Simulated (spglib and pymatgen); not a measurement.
# Ba4Sc2Cu2O9 structure problem

```yaml
crystal:
  lattice:
    - [0.00000, 4.17772, 7.95250]
    - [4.14299, 0.00000, 7.95250]
    - [4.14299, 4.17772, 0.00000]
  atoms:
    - { symbol: Ba, position: [0.87826, 0.38558, 0.12174] }
    - { symbol: Ba, position: [0.12174, 0.61442, 0.87826] }
    - { symbol: Ba, position: [0.38558, 0.87826, 0.61442] }
    - { symbol: Ba, position: [0.61442, 0.12174, 0.38558] }
    - { symbol: Sc, position: [0.50000, 0.00000, 0.00000] }
    - { symbol: Sc, position: [0.00000, 0.50000, 0.50000] }
    - { symbol: Cu, position: [0.72750, 0.27250, 0.72750] }
    - { symbol: Cu, position: [0.27250, 0.72750, 0.27250] }
    - { symbol: O, position: [0.88018, 0.34258, 0.65742] }
    - { symbol: O, position: [0.11982, 0.65742, 0.34258] }
    - { symbol: O, position: [0.34258, 0.88018, 0.11982] }
    - { symbol: O, position: [0.65742, 0.11982, 0.88018] }
    - { symbol: O, position: [0.74409, 0.74409, 0.25591] }
    - { symbol: O, position: [0.25591, 0.25591, 0.74409] }
    - { symbol: O, position: [0.25000, 0.25000, 0.25000] }
    - { symbol: O, position: [0.75000, 0.75000, 0.75000] }
    - { symbol: O, position: [0.50000, 0.50000, 0.50000] }
```

**Question.** Give it as an XYZ file.

**Answer.** 
```xyz
17
Lattice="0.0000 4.1777 7.9525 4.1430 0.0000 7.9525 4.1430 4.1777 0.0000" Properties=species:S:1:pos:R:3 pbc="T T T"
Ba     2.1018     4.1777    10.0507
Ba     6.1842     4.1777     5.8543
Ba     6.1842     4.1777    10.0507
Ba     2.1018     4.1777     5.8543
Sc     0.0000     2.0889     3.9762
Sc     4.1430     2.0889     3.9762
Cu     4.1430     6.0786     7.9525
Cu     4.1430     2.2769     7.9525
O      4.1430     6.4237     9.7240
O      4.1430     1.9318     6.1810
O      4.1430     1.9318     9.7240
O      4.1430     6.4237     6.1810
O      4.1430     4.1777    11.8348
O      4.1430     4.1777     4.0702
O      2.0715     2.0889     3.9762
O      6.2145     6.2666    11.9287
O      4.1430     4.1777     7.9525
```

Structure: Materials Project mp-1228084, relaxed with DFT. Worked out with spglib and pymatgen to 0.01 Å.
